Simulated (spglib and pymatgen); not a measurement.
```
CELL_PARAMETERS angstrom
      8.69150     0.00000     0.00000
     -4.34575     7.52706     0.00000
      0.00000     0.00000     4.48318
ATOMIC_POSITIONS crystal
  Li 0.34305 0.34305 0.00000
  Li 0.65695 0.65695 0.00000
  Li 0.65695 0.00000 0.00000
  Li 0.34305 0.00000 0.00000
  Li 0.00000 0.65695 0.00000
  Li 0.00000 0.34305 0.00000
  Mn 0.66667 0.33333 0.50907
  Mn 0.33333 0.66667 0.49093
  Mn 0.00000 0.00000 0.00000
  F  0.79078 0.89539 0.21567
  F  0.20922 0.10461 0.78433
  F  0.10461 0.89539 0.21567
  F  0.89539 0.10461 0.78433
  F  0.10461 0.20922 0.21567
  F  0.89539 0.79078 0.78433
  F  0.23267 0.76733 0.72610
  F  0.76733 0.23267 0.27390
  F  0.23267 0.46534 0.72610
  F  0.76733 0.53466 0.27390
  F  0.53466 0.76733 0.72610
  F  0.46534 0.23267 0.27390
  F  0.43479 0.56521 0.25109
  F  0.56521 0.43479 0.74891
  F  0.43479 0.86958 0.25109
  F  0.56521 0.13042 0.74891
  F  0.13042 0.56521 0.25109
  F  0.86958 0.43479 0.74891
```

Question: Give it as an XYZ file.

Answer: 
```xyz
27
Lattice="8.6915 0.0000 0.0000 -4.3458 7.5271 0.0000 0.0000 0.0000 4.4832" Properties=species:S:1:pos:R:3 pbc="T T T"
Li     1.4908     2.5822     0.0000
Li     2.8549     4.9449     0.0000
Li     5.7099     0.0000     0.0000
Li     2.9816     0.0000     0.0000
Li    -2.8549     4.9449     0.0000
Li    -1.4908     2.5822     0.0000
Mn     4.3458     2.5090     2.2823
Mn     0.0000     5.0180     2.2009
Mn     0.0000     0.0000     0.0000
F      2.9819     6.7397     0.9669
F      1.3638     0.7874     3.5163
F     -2.9819     6.7397     0.9669
F      7.3277     0.7874     3.5163
F      0.0000     1.5748     0.9669
F      4.3458     5.9523     3.5163
F     -1.3124     5.7757     3.2552
F      5.6581     1.7513     1.2279
F      0.0000     3.5026     3.2552
F      4.3458     4.0244     1.2279
F      1.3124     5.7757     3.2552
F      3.0334     1.7513     1.2279
F      1.3227     4.2544     1.1257
F      3.0230     3.2727     3.3575
F      0.0000     6.5454     1.1257
F      4.3458     0.9817     3.3575
F     -1.3227     4.2544     1.1257
F      5.6685     3.2727     3.3575
```

The structure is the DFT-relaxed one (GGA, GGA+U or r2SCAN) of Materials Project entry mp-17754. Analysis: spglib and pymatgen, 0.01 Å.
